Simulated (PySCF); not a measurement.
## From computed data to an observable: chemical shift, span and skew from a shielding tensor

GeH8N2Si, SMILES N[SiH2][NH][GeH3]. Atoms are numbered in the order given.

```xyz
12

Si     1.6722     0.2655    -0.3582
N      2.8011     0.4608     0.9378
N      0.2413    -0.5126     0.2403
Ge    -1.5317    -0.1374    -0.1109
H      2.4429    -0.5074    -1.3812
H      1.1591     1.5113    -1.0097
H      2.5809     1.0247     1.7528
H      3.7990     0.4441     0.7539
H      0.3941    -1.3555     0.7913
H     -2.3441    -0.3645     1.1836
H     -2.1139    -1.0443    -1.2222
H     -1.6105     1.3348    -0.5522
```

Coordinates come from a B3LYP-D3(BJ)/def2-SVP optimisation. This is a generated structure with no PubChem entry under its InChIKey; it may be hypothetical. Other conformers were not sampled.

GIAO shieldings from PBE0/pcSseg-1 (PySCF), non-relativistic, no solvent. The symmetric part of the tensor of Si1 has the principal values 342.4, 379.6, 434.6 ppm. The same nucleus in TMS has σ = 352.7 ppm at this level (PySCF, at its B3LYP-D3(BJ)/def2-TZVP geometry).

Question: Work out the isotropic shielding, the ²⁹Si shift against TMS, the span and the skew.

Answer: 
σ(iso) = (σ11 + σ22 + σ33)/3 = 385.5 ppm. δ = σ(ref) − σ(iso) = 352.7 − (385.5) = -32.8 ppm.
Span Ω = σ33 − σ11 = 92.2 ppm. Skew κ = 3(σ(iso) − σ22)/Ω = 0.19. Tumbling in solution averages the tensor to δ; in a static solid the shielding alone would spread this spin-1/2 line over Ω.
